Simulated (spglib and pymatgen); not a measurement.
Ga$_{2}$FeO$_{4}$: a form to analyse

The cell below is in an arbitrary setting: basis, origin, orientation and order of atoms are not standard.

```
CELL_PARAMETERS angstrom
     -2.42160     0.87434   -13.05812
      5.28787    -0.42019    -2.28633
     -3.39122    -1.24806    -7.61389
ATOMIC_POSITIONS crystal
  Fe 0.30505 0.62177 0.30521
  Fe 0.30505 0.12177 0.30521
  Ga 0.80505 0.12177 0.30521
  Ga 0.30505 0.37177 0.68984
  Ga 0.80505 0.62177 0.80521
  Ga 0.30505 0.87177 0.92058
  O  0.30505 0.10683 0.55705
  O  0.80027 0.62416 0.57711
  O  0.80027 0.12416 0.54765
  O  0.80983 0.11938 0.06277
  O  0.30505 0.60683 0.05338
  O  0.30505 0.63671 0.55705
  O  0.30505 0.13671 0.05338
  O  0.80983 0.61938 0.03331
```

Question: Reduce this cell to its standard setting and name the space group.

Answer: Orthorhombic, point group mmm, Pearson symbol oI28; the primitive cell holds 14 atoms. Sites, in one of the equivalent choices of origin:

Space group Imma (No. 74); a = 5.776 Å, b = 5.995 Å, c = 8.428 Å, α = β = γ = 90.00°

```
atom  site  symmetry       x       y       z
----  ----  --------  ------  ------  ------
Ga      4e       mm2  0.0000  0.2500  0.1346
Ga      4b     2/m..  0.0000  0.0000  0.5000
Fe      4d     .2/m.  0.2500  0.2500  0.7500
O       8i       .m.  0.2649  0.2500  0.0018
O       8h       m..  0.0000  0.0024  0.7353
```

The structure is the DFT-relaxed one (GGA, GGA+U or r2SCAN) of Materials Project entry mp-690544. (spglib and pymatgen; tolerance 0.01 Å.)
